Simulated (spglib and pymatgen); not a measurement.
```yaml
crystal:
  lattice:
    - [5.07218, 0.00000, 0.00000]
    - [0.00000, 9.63076, 0.00000]
    - [-1.27981, 0.00000, 7.40647]
  atoms:
    - { symbol: La, position: [0.91470, 0.25000, 0.99910] }
    - { symbol: La, position: [0.08530, 0.75000, 0.00090] }
    - { symbol: V, position: [0.26250, 0.25000, 0.65250] }
    - { symbol: V, position: [0.73750, 0.75000, 0.34750] }
    - { symbol: V, position: [0.56000, 0.57250, 0.69930] }
    - { symbol: V, position: [0.44000, 0.42750, 0.30070] }
    - { symbol: V, position: [0.44000, 0.07250, 0.30070] }
    - { symbol: V, position: [0.56000, 0.92750, 0.69930] }
    - { symbol: O, position: [0.93300, 0.25000, 0.65050] }
    - { symbol: O, position: [0.06700, 0.75000, 0.34950] }
    - { symbol: O, position: [0.27690, 0.25000, 0.27360] }
    - { symbol: O, position: [0.72310, 0.75000, 0.72640] }
    - { symbol: O, position: [0.61270, 0.59190, 0.43990] }
    - { symbol: O, position: [0.38730, 0.40810, 0.56010] }
    - { symbol: O, position: [0.38730, 0.09190, 0.56010] }
    - { symbol: O, position: [0.61270, 0.90810, 0.43990] }
    - { symbol: O, position: [0.21900, 0.98780, 0.14590] }
    - { symbol: O, position: [0.78100, 0.01220, 0.85410] }
    - { symbol: O, position: [0.78100, 0.48780, 0.85410] }
    - { symbol: O, position: [0.21900, 0.51220, 0.14590] }
    - { symbol: O, position: [0.61750, 0.75000, 0.12230] }
    - { symbol: O, position: [0.38250, 0.25000, 0.87770] }
    - { symbol: O, position: [0.28670, 0.88920, 0.78600] }
    - { symbol: O, position: [0.71330, 0.11080, 0.21400] }
    - { symbol: O, position: [0.71330, 0.38920, 0.21400] }
    - { symbol: O, position: [0.28670, 0.61080, 0.78600] }
```

Q: What is the symmetry of this crystal? Give space group, standard cell and sites.

A: Monoclinic, point group 2/m, Pearson symbol mP26; the primitive cell holds 26 atoms. Sites, in one of the equivalent choices of origin:

Space group P2₁/m (No. 11); a = 5.0722 Å, b = 9.6308 Å, c = 7.5162 Å, α = γ = 90.00°, β = 99.80°

```csv
atom,site,symmetry,x,y,z
La,2e,m,0.0853,0.7500,0.0009
V,2e,m,0.2625,0.2500,0.6525
V,4f,1,0.4400,0.0725,0.3007
O,2e,m,0.0670,0.7500,0.3495
O,2e,m,0.2769,0.2500,0.2736
O,4f,1,0.3873,0.0919,0.5601
O,4f,1,0.2190,0.5122,0.1459
O,2e,m,0.6175,0.7500,0.1223
O,4f,1,0.7133,0.1108,0.2140
```

The structure is the DFT-relaxed one (GGA, GGA+U or r2SCAN) of Materials Project entry mp-29855. (spglib and pymatgen; tolerance 0.01 Å.)
